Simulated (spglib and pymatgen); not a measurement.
```cif
data_Al8Zr10
_chemical_formula_sum 'Zr10 Al8'
_space_group_name_H-M_alt 'P63/mcm'
_space_group_IT_number 193
_space_group_name_Hall '-P 6c 2'
_cell_length_a 8.43940
_cell_length_b 8.43940
_cell_length_c 5.79126
_cell_angle_alpha 90.000
_cell_angle_beta 90.000
_cell_angle_gamma 120.000
loop_
_atom_site_label
_atom_site_type_symbol
_atom_site_symmetry_multiplicity
_atom_site_Wyckoff_symbol
_atom_site_fract_x
_atom_site_fract_y
_atom_site_fract_z
_atom_site_occupancy
Zr1 Zr 6 g 0.29112 0.29112 0.75000 1
Zr2 Zr 4 d 0.33333 0.66667 0.00000 1
Al1 Al 6 g 0.36938 0.36938 0.25000 1
Al2 Al 2 b 0.00000 0.00000 0.00000 1
```

**Question.** Do the factor-group analysis of the Γ-point phonons.

**Answer.** Point group 6/mmm, 18 atoms in the primitive cell, 54 modes. Γ = 2A1g + 3A2g + B1g + 2B2g + 3E1g + 5E2g + 4A2u + 4B1u + 2B2u + 6E1u + 4E2u. Acoustic: A2u + E1u. IR active: 3A2u + 5E1u. Raman active: 2A1g + 3E1g + 5E2g. Silent: 3A2g + B1g + 2B2g + 4B1u + 2B2u + 4E2u. (Labels as in phonopy's character tables, standard setting.)

**Question.** Can this crystal be polar, piezoelectric or chiral, and how many independent tensor components has it?

**Answer.** 
```
Quantity                                                                                Value
------------------------  -------------------------------------------------------------------
Point group                                                                             6/mmm
Centre of inversion                                                                       yes
Chiral (Sohncke) group                                                                     no
Spontaneous polarisation                                                            forbidden
Dielectric tensor                                       2 independent; non-zero ε11, ε22, ε33
Piezoelectric tensor                                                                 all zero
Elastic tensor            5 independent; non-zero C11, C12, C13, C22, C23, C33, C44, C55, C66
```

(Cartesian frame: a along x, b in the xy plane; Voigt indices.)

Coordinates from mp-570774 of the Materials Project (computed, not measured). By spglib and pymatgen, symprec 0.01 Å.
